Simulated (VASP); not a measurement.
# Band-edge properties of K2Pt (Fm-3m), part 6 of 8

The runs below take K2Pt at its given cell and follow the band edges through several levels. The start is a computed cell from the Materials Project.

VASP 6.6.1, plane waves and PAW; the level of theory is named at each step.

So far, least gap on mesh and path (eV): step 3 (bands on a dense mesh, PBEsol) 1.33; step 5 (bands with spin-orbit coupling, PBEsol, spin-orbit coupling) 0.915; step 8 (bands on the mesh of the strain series, PBEsol) 1.33.

## (9) Strained cell, atoms relaxed, strain hydrostatic -0.5 %

Level of this step: PBEsol; plane waves and PAW (K_sv, Pt) (VASP).

Strain can move atoms inside the cell where symmetry leaves them free, so a relaxation comes before the gap is read.

Input file INCAR:

```
SYSTEM = K2Pt
PREC = Accurate
ENCUT = 400
EDIFF = 1E-06
NELM = 100
ISMEAR = 0
SIGMA = 0.02
LREAL = .FALSE.
ALGO = Normal
GGA = PS
NBANDS = 20
LASPH = .TRUE.
LORBIT = 11
LWAVE = .FALSE.
LCHARG = .FALSE.
KPAR = 4
IBRION = 2
NSW = 30
ISIF = 2
EDIFFG = -0.003
```

Input file POSCAR:

```
K2Pt
1.0
    0.0000000000      3.7625556850      3.7625556850
    3.7625556850      0.0000000000      3.7625556850
    3.7625556850      3.7625556850      0.0000000000
K Pt
2 1
Direct
    0.7500000000      0.7500000000      0.7500000000
    0.2500000000      0.2500000000      0.2500000000
    0.0000000000      0.0000000000      0.0000000000
```

Input file KPOINTS:

```
Automatic mesh
0
Gamma
6 6 6
0 0 0
```

Potentials, in the order of the species: K_sv and Pt (PBE family, release 64).

Run with:

```console
> mpirun -np 4 vasp_std
```

The log of the run:

```text
[... set-up lines as in an earlier step ...]
 entering main loop
       N       E                     dE             d eps       ncg     rms          rms(c)
DAV:   1     0.155690508635E+03    0.15569E+03   -0.11338E+04   656   0.999E+02
DAV:   2     0.665516912386E+00   -0.15502E+03   -0.14874E+03   788   0.294E+02
DAV:   3    -0.910145009837E+01   -0.97670E+01   -0.97188E+01  1080   0.569E+01
DAV:   4    -0.938759833836E+01   -0.28615E+00   -0.28586E+00   868   0.892E+00
DAV:   5    -0.939878521075E+01   -0.11187E-01   -0.11186E-01   936   0.119E+00    0.559E+00
DAV:   6    -0.886136815128E+01    0.53742E+00   -0.22484E+00   692   0.607E+00    0.541E+00
DAV:   7    -0.879957761455E+01    0.61791E-01   -0.24182E-01  1060   0.244E+00    0.315E+00
DAV:   8    -0.877051659104E+01    0.29061E-01   -0.90239E-02   712   0.174E+00    0.449E-01
DAV:   9    -0.877328230741E+01   -0.27657E-02   -0.83967E-03   944   0.446E-01    0.187E-01
DAV:  10    -0.877425217927E+01   -0.96987E-03   -0.84616E-04   700   0.158E-01    0.767E-02
DAV:  11    -0.877482847956E+01   -0.57630E-03   -0.86394E-04   772   0.125E-01    0.245E-02
DAV:  12    -0.877485219123E+01   -0.23712E-04   -0.86435E-05   876   0.385E-02    0.119E-02
DAV:  13    -0.877485720052E+01   -0.50093E-05   -0.28959E-05   628   0.234E-02    0.587E-03
DAV:  14    -0.877485675597E+01    0.44455E-06   -0.26742E-06   700   0.694E-03
   1 F= -.87748568E+01 E0= -.87748568E+01  d E =-.877486E+01
 curvature:   0.00 expect dE= 0.000E+00 dE for cont linesearch  0.000E+00
 trial: gam= 0.00000 g(F)=  0.419E-50 g(S)=  0.000E+00 ort = 0.000E+00 (trialstep = 0.100E+01)
 search vector abs. value=  0.100E-09
 reached required accuracy - stopping structural energy minimisation
```

Elapsed: 24 s, on 4 MPI ranks of AMD EPYC 7571, shared host; peak memory 0.74 GiB.

From OUTCAR (step 9):

```text
   ENCUT  =  400.0 eV  29.40 Ry    5.42 a.u.   8.68  8.68  8.68*2*pi/ulx,y,z

   NELECT =      28.0000    total number of electrons

 E-fermi :   0.4889

 k-point     1 :       0.0000    0.0000    0.0000
  band No.  band energies     occupation
    ...
     10       0.1030      2.00000
     11       0.1030      2.00000
     12       0.2490      2.00000
     13       0.2490      2.00000
     14       0.2490      2.00000
     15       3.8260      0.00000
     16       3.8260      0.00000
     17       3.8260      0.00000
     18       5.8887      0.00000
     19       6.2411      0.00000
    ...

  Total       -0.1842047     -0.1842047     -0.1842047      0.0000000     -0.0000000     -0.0000000
  in kB       -2.7703364     -2.7703364     -2.7703364      0.0000000     -0.0000000     -0.0000000
  external PRESSURE =      -2.7703364 kB  Pullay stress =       0.0000000 kB

 POSITION                                       TOTAL-FORCE (eV/Angst)
 -----------------------------------------------------------------------------------
      5.64383      5.64383      5.64383        -0.000000     -0.000000      0.000000
      1.88128      1.88128      1.88128        -0.000000     -0.000000     -0.000000
      0.00000      0.00000      0.00000         0.000000      0.000000     -0.000000
 -----------------------------------------------------------------------------------
    total drift:                                0.000000      0.000000      0.000000

  FREE ENERGIE OF THE ION-ELECTRON SYSTEM (eV)
  ---------------------------------------------------
  free  energy   TOTEN  =        -8.7748567560 eV

  energy  without entropy=       -8.7748567560  energy(sigma->0) =       -8.77485676

[... 5 parts as in an earlier step ...]

[... 12 further parts left out ...]
```

CONTCAR:

```
K2Pt
   1.00000000000000
     0.0000000000000000    3.7625556850000001    3.7625556850000001
     3.7625556850000001    0.0000000000000000    3.7625556850000001
     3.7625556850000001    3.7625556850000001    0.0000000000000000
  K               Pt
     2     1
Direct
     0.7500000000000000    0.7500000000000000    0.7500000000000000
     0.2500000000000000    0.2500000000000000    0.2500000000000000
     0.0000000000000000    0.0000000000000000    0.0000000000000000
```

The forces vanish from the start, and no atom moves.

This step gave:

```yaml
bands: 20
free_energy_toten: -8.775 eV
fermi_energy: 0.4889 eV
pressure: -0.2770 GPa
gap_on_the_k_mesh: 1.358 eV
least_direct_gap_on_the_k_mesh: 1.427 eV
```

## (10) Bands of the strained cell, strain hydrostatic -0.5 %

The gap is read at the strained, relaxed geometry.

Changes to INCAR since step 9:

```diff
@@ -10,3 +10,3 @@
 GGA = PS
-NBANDS = 20
+NBANDS = 27
 LASPH = .TRUE.
@@ -16,5 +16,2 @@
 KPAR = 4
-IBRION = 2
-NSW = 30
 ISIF = 2
-EDIFFG = -0.003
```

POSCAR is that of step 9.

KPOINTS is that of step 9.

Input file KPOINTS_OPT:

```
Line mode
16
Line-mode
Reciprocal
  0.00000000   0.00000000   0.00000000 GAMMA
  0.50000000   0.00000000   0.50000000 X

  0.50000000   0.00000000   0.50000000 X
  0.50000000   0.25000000   0.75000000 W

  0.50000000   0.25000000   0.75000000 W
  0.37500000   0.37500000   0.75000000 K

  0.37500000   0.37500000   0.75000000 K
  0.00000000   0.00000000   0.00000000 GAMMA

  0.00000000   0.00000000   0.00000000 GAMMA
  0.50000000   0.50000000   0.50000000 L

  0.50000000   0.50000000   0.50000000 L
  0.62500000   0.25000000   0.62500000 U

  0.62500000   0.25000000   0.62500000 U
  0.50000000   0.25000000   0.75000000 W

  0.50000000   0.25000000   0.75000000 W
  0.50000000   0.50000000   0.50000000 L

  0.50000000   0.50000000   0.50000000 L
  0.37500000   0.37500000   0.75000000 K

  0.62500000   0.25000000   0.62500000 U
  0.50000000   0.00000000   0.50000000 X
```

Run with:

```console
> mpirun -np 4 vasp_std
```

The log of the run:

```text
[... set-up lines as in an earlier step ...]
 entering main loop
       N       E                     dE             d eps       ncg     rms          rms(c)
DAV:   1     0.155454308877E+03    0.15545E+03   -0.11059E+04   888   0.746E+02
DAV:   2     0.180134706231E+00   -0.15527E+03   -0.14631E+03  1021   0.235E+02
DAV:   3    -0.914995454626E+01   -0.93301E+01   -0.92718E+01  1549   0.425E+01
DAV:   4    -0.938857680988E+01   -0.23862E+00   -0.23839E+00  1143   0.587E+00
DAV:   5    -0.939884563687E+01   -0.10269E-01   -0.10268E-01  1333   0.830E-01    0.558E+00
DAV:   6    -0.886582917354E+01    0.53302E+00   -0.14154E+00   999   0.449E+00    0.546E+00
DAV:   7    -0.880083013997E+01    0.64999E-01   -0.17465E-01  1316   0.182E+00    0.319E+00
DAV:   8    -0.877086181053E+01    0.29968E-01   -0.76329E-02  1061   0.132E+00    0.401E-01
DAV:   9    -0.877326127383E+01   -0.23995E-02   -0.82618E-03  1167   0.353E-01    0.194E-01
DAV:  10    -0.877426160656E+01   -0.10003E-02   -0.71913E-04   958   0.118E-01    0.725E-02
DAV:  11    -0.877481624491E+01   -0.55464E-03   -0.56274E-04   986   0.877E-02    0.291E-02
DAV:  12    -0.877484867241E+01   -0.32428E-04   -0.38054E-05  1221   0.225E-02    0.132E-02
DAV:  13    -0.877485675701E+01   -0.80846E-05   -0.15063E-05   942   0.120E-02    0.284E-03
DAV:  14    -0.877485667733E+01    0.79688E-07   -0.11933E-06  1101   0.381E-03
   1 F= -.87748567E+01 E0= -.87748567E+01  d E =-.987172E-29
 Start KPOINTS_OPT (optional k-point list driver)
k-point batch [1-16\160]
       N       E                     dE             ncg
DAV:   1    -0.176395779645E+04   -0.75160E+04      896
DAV:   2    -0.417942476460E+04   -0.24155E+04     1005
DAV:   3    -0.433626531084E+04   -0.15684E+03     1608
DAV:   4    -0.434045760870E+04   -0.41923E+01     1125
DAV:   5    -0.434068382575E+04   -0.22622E+00     1382
DAV:   6    -0.434068591600E+04   -0.20902E-02     1128
DAV:   7    -0.434068600741E+04   -0.91415E-04     1376
DAV:   8    -0.434068600828E+04   -0.86388E-06      904
[...]
k-point batch [145-160\160]
       N       E                     dE             ncg
DAV:   1    -0.160492463556E+04   -0.12479E+05      872
DAV:   2    -0.415842739895E+04   -0.25535E+04     1008
DAV:   3    -0.431431802017E+04   -0.15589E+03     1632
DAV:   4    -0.431735855249E+04   -0.30405E+01     1061
DAV:   5    -0.431747534389E+04   -0.11679E+00     1360
DAV:   6    -0.431747615947E+04   -0.81559E-03     1109
DAV:   7    -0.431747618647E+04   -0.26995E-04     1357
DAV:   8    -0.431747618678E+04   -0.31013E-06      842
```

The job ended after 2.5 min (4 MPI ranks; peak memory 0.85 GiB).

From OUTCAR (step 10):

```text
   NELECT =      28.0000    total number of electrons

 E-fermi :   0.4582

 k-point     1 :       0.0000    0.0000    0.0000
  band No.  band energies     occupation
    ...
     10       0.1029      2.00000
     11       0.1029      2.00000
     12       0.2490      2.00000
     13       0.2490      2.00000
     14       0.2490      2.00000
     15       3.8260      0.00000
     16       3.8260      0.00000
     17       3.8260      0.00000
     18       5.8886      0.00000
     19       6.2411      0.00000
    ...

  Total       -0.1824646     -0.1824646     -0.1824646     -0.0000000      0.0000000      0.0000000
  in kB       -2.7441668     -2.7441668     -2.7441668     -0.0000000      0.0000000      0.0000000
  external PRESSURE =      -2.7441668 kB  Pullay stress =       0.0000000 kB

 POSITION                                       TOTAL-FORCE (eV/Angst)
 -----------------------------------------------------------------------------------
      5.64383      5.64383      5.64383        -0.000000     -0.000000     -0.000000
      1.88128      1.88128      1.88128         0.000000      0.000000      0.000000
      0.00000      0.00000      0.00000         0.000000      0.000000      0.000000
 -----------------------------------------------------------------------------------
    total drift:                                0.000000      0.000000      0.000000

  FREE ENERGIE OF THE ION-ELECTRON SYSTEM (eV)
  ---------------------------------------------------
  free  energy   TOTEN  =        -8.7748566773 eV

  energy  without entropy=       -8.7748566773  energy(sigma->0) =       -8.77485668

[... 9 parts as in an earlier step ...]

[... 8 further parts left out ...]
```

This step gave:

| Quantity | Value |
| --- | --- |
| bands | 27 |
| Fermi energy | 0.4582 eV |
| pressure | -0.2744 GPa |
| least gap on mesh and path | 1.358 eV |
| least direct gap on mesh and path | 1.427 eV |

The electronic bands at the labelled points (eV, zero at the valence-band top; v1 is the highest filled band, c1 the lowest empty one):

```tsv
point	v4	v3	v2	v1	c1	c2	c3	c4
Γ	-0.20	-0.06	-0.06	-0.06	3.52	3.52	3.52	5.58
0.47 of the way	-0.17	-0.11	-0.06	-0.06	2.37	3.82	3.82	5.29
X	-0.34	-0.06	-0.06	0.00	1.59	3.78	4.21	4.21
0.47 of the way	-0.32	-0.12	-0.05	-0.02	1.85	3.44	3.66	4.68
W	-0.24	-0.24	-0.06	-0.05	2.64	2.64	3.23	5.11
0.47 of the way	-0.26	-0.18	-0.06	-0.06	2.29	2.81	3.59	4.95
K	-0.27	-0.15	-0.07	-0.05	2.14	2.78	4.26	4.45
0.53 of the way	-0.16	-0.14	-0.07	-0.07	2.31	3.59	3.94	5.70
Γ	-0.20	-0.06	-0.06	-0.06	3.52	3.52	3.52	5.58
0.53 of the way	-0.17	-0.13	-0.07	-0.07	2.22	3.87	3.87	5.94
L	-0.15	-0.14	-0.07	-0.07	1.36	4.19	4.19	6.13
0.53 of the way	-0.18	-0.14	-0.11	-0.07	1.78	3.34	4.23	4.96
U	-0.27	-0.15	-0.07	-0.05	2.14	2.78	4.26	4.45
0.47 of the way	-0.26	-0.18	-0.06	-0.06	2.26	2.80	3.68	4.89
W	-0.24	-0.24	-0.06	-0.05	2.64	2.64	3.23	5.11
0.53 of the way	-0.17	-0.16	-0.11	-0.07	1.79	3.38	4.09	5.06
L	-0.15	-0.14	-0.07	-0.07	1.36	4.19	4.19	6.13
0.47 of the way	-0.17	-0.14	-0.12	-0.07	1.69	3.50	4.22	5.08
K	-0.27	-0.15	-0.07	-0.05	2.14	2.78	4.26	4.45
jump to U	-0.27	-0.15	-0.07	-0.05	2.14	2.78	4.26	4.45
0.47 of the way	-0.32	-0.09	-0.06	-0.02	1.76	3.38	4.23	4.29
X	-0.34	-0.06	-0.06	0.00	1.59	3.78	4.21	4.21
```

Of the projections kept (K, Pt), the largest for each band there; the rest of the weight can lie on other orbitals:

```tsv
point	v4	v3	v2	v1	c1	c2	c3	c4
Γ	Pt 0.99	Pt 0.97	Pt 0.98	Pt 0.98	K 0.53	K 0.53	K 0.53	Pt 0.95
X	Pt 0.98	Pt 0.98	Pt 0.98	Pt 1.00	Pt 0.51	Pt 0.64	Pt 0.61	Pt 0.61
W	Pt 0.98	Pt 0.98	Pt 1.00	Pt 0.98	Pt 0.59	Pt 0.59	Pt 0.66	K 0.52
K	Pt 0.98	Pt 0.98	Pt 0.98	Pt 1.00	Pt 0.57	Pt 0.65	Pt 0.59	Pt 0.51
Γ	Pt 0.99	Pt 0.97	Pt 0.98	Pt 0.98	K 0.53	K 0.53	K 0.53	Pt 0.95
L	Pt 0.99	Pt 0.98	Pt 0.98	Pt 0.98	K 0.54	Pt 0.52	Pt 0.52	K 0.78
```

For the least gap on mesh and path, step 8 gave 1.33 eV; this run, with strain hydrostatic -0.5 %, gives 1.36 eV.

## (11) Strained cell, atoms relaxed, strain hydrostatic 0.5 %

Changes to INCAR since step 10:

```diff
@@ -10,3 +10,3 @@
 GGA = PS
-NBANDS = 27
+NBANDS = 20
 LASPH = .TRUE.
@@ -16,2 +16,5 @@
 KPAR = 4
+IBRION = 2
+NSW = 30
 ISIF = 2
+EDIFFG = -0.003
```

Input file POSCAR:

```
K2Pt
1.0
    0.0000000000      3.8003703150      3.8003703150
    3.8003703150      0.0000000000      3.8003703150
    3.8003703150      3.8003703150      0.0000000000
K Pt
2 1
Direct
    0.7500000000      0.7500000000      0.7500000000
    0.2500000000      0.2500000000      0.2500000000
    0.0000000000      0.0000000000      0.0000000000
```

KPOINTS is that of step 10.

Run with:

```console
> mpirun -np 4 vasp_std
```

The log of the run:

```text
[... set-up lines as in an earlier step ...]
 entering main loop
       N       E                     dE             d eps       ncg     rms          rms(c)
DAV:   1     0.158033842025E+03    0.15803E+03   -0.11542E+04   664   0.100E+03
DAV:   2     0.801963954928E+00   -0.15723E+03   -0.15109E+03   808   0.291E+02
DAV:   3    -0.906552124111E+01   -0.98675E+01   -0.98168E+01  1084   0.569E+01
DAV:   4    -0.939035506154E+01   -0.32483E+00   -0.32451E+00   884   0.919E+00
[...]
DAV:  12    -0.876536348770E+01   -0.27355E-04   -0.98576E-05   860   0.404E-02    0.120E-02
DAV:  13    -0.876536929416E+01   -0.58065E-05   -0.35047E-05   648   0.252E-02    0.635E-03
DAV:  14    -0.876536861565E+01    0.67850E-06   -0.37268E-06   692   0.776E-03
   1 F= -.87653686E+01 E0= -.87653686E+01  d E =-.876537E+01
[...]
reached required accuracy - stopping structural energy minimisation
```

It took 23 s on 4 MPI ranks; peak memory 0.75 GiB; 89 s of CPU time.

OUTCAR, selected parts (step 11):

```text
  Total       -0.4916508     -0.4916508     -0.4916508      0.0000000     -0.0000000      0.0000000
  in kB       -7.1756228     -7.1756228     -7.1756228      0.0000000     -0.0000000      0.0000000
  external PRESSURE =      -7.1756228 kB  Pullay stress =       0.0000000 kB

 POSITION                                       TOTAL-FORCE (eV/Angst)
 -----------------------------------------------------------------------------------
      5.70056      5.70056      5.70056        -0.000000     -0.000000      0.000000
      1.90019      1.90019      1.90019         0.000000      0.000000     -0.000000
      0.00000      0.00000      0.00000         0.000000     -0.000000      0.000000
 -----------------------------------------------------------------------------------
    total drift:                                0.000000      0.000000      0.000000

  FREE ENERGIE OF THE ION-ELECTRON SYSTEM (eV)
  ---------------------------------------------------
  free  energy   TOTEN  =        -8.7653686157 eV

  energy  without entropy=       -8.7653686157  energy(sigma->0) =       -8.76536862

[... 2 parts as in an earlier step ...]

[... 2 further parts left out ...]
[key lines of the parts left out:]
E-fermi :   0.3225
```

The forces vanish from the start, and no atom moves.

(Continued in part 7 of 8.)

[Lines on the potential files, build, host, timing and source positions are cut from VASP's logs without a mark.]

[Logs are printed without paths, hosts, clocks, repeated set-up lines and the standing remarks that a program may print on its own settings, such as how far it seeks lower states.]

[Hosts, paths, dates, database ids (printed as entryN), source tags and the programs' standing remarks are cut or masked in the printed files.]

[In band tables of VASP the shares of atoms and orbitals are scaled to a sum of 1 inside the atoms' spheres.]

[Gaps and slopes under strain along one axis are those of the sampled path and mesh points; where strain splits equal valleys, another of them can be the edge.]
